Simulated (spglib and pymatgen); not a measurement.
Space group P4/mbm (No. 127); a = 9.583 Å, b = 9.583 Å, c = 3.058 Å, α = 90.00°, β = 90.00°, γ = 90.00°

```
atom  site  symmetry       x       y       z
----  ----  --------  ------  ------  ------
Sc      4g      m.2m  0.3233  0.1767  0.0000
Sc      2a     4/m..  0.0000  0.0000  0.0000
B       4g      m.2m  0.1223  0.3777  0.0000
Ir      8j       m..  0.0703  0.2227  0.5000
Ir      2c      m.mm  0.0000  0.5000  0.5000
```

Question: Which reflections appear in the electron diffraction pattern down [010]?

Answer: one of each Friedel pair, out to 0.98 1/Å (kinematic intensities, thin crystal, no double diffraction; above 0.5 % of the strongest):

| hkl | g (1/Å) | d (Å) | I (%) |
|---|---|---|---|
| 200 | 0.209 | 4.791 | 0.7 |
| 001 | 0.327 | 3.058 | 59 |
| 201 | 0.388 | 2.578 | 1.2 |
| 2 0 -1 | 0.388 | 2.578 | 1.2 |
| 400 | 0.417 | 2.396 | 19 |
| 401 | 0.530 | 1.886 | 17 |
| 4 0 -1 | 0.530 | 1.886 | 17 |
| 600 | 0.626 | 1.597 | 0.8 |
| 002 | 0.654 | 1.529 | 100 |
| 601 | 0.706 | 1.416 | 18 |
| 6 0 -1 | 0.706 | 1.416 | 18 |
| 402 | 0.776 | 1.289 | 7.1 |
| 4 0 -2 | 0.776 | 1.289 | 7.1 |
| 602 | 0.905 | 1.104 | 0.5 |
| 6 0 -2 | 0.905 | 1.104 | 0.5 |
| 003 | 0.981 | 1.019 | 12 |

Coordinates from mp-1209011 of the Materials Project (computed, not measured). (spglib and pymatgen; tolerance 0.01 Å.)
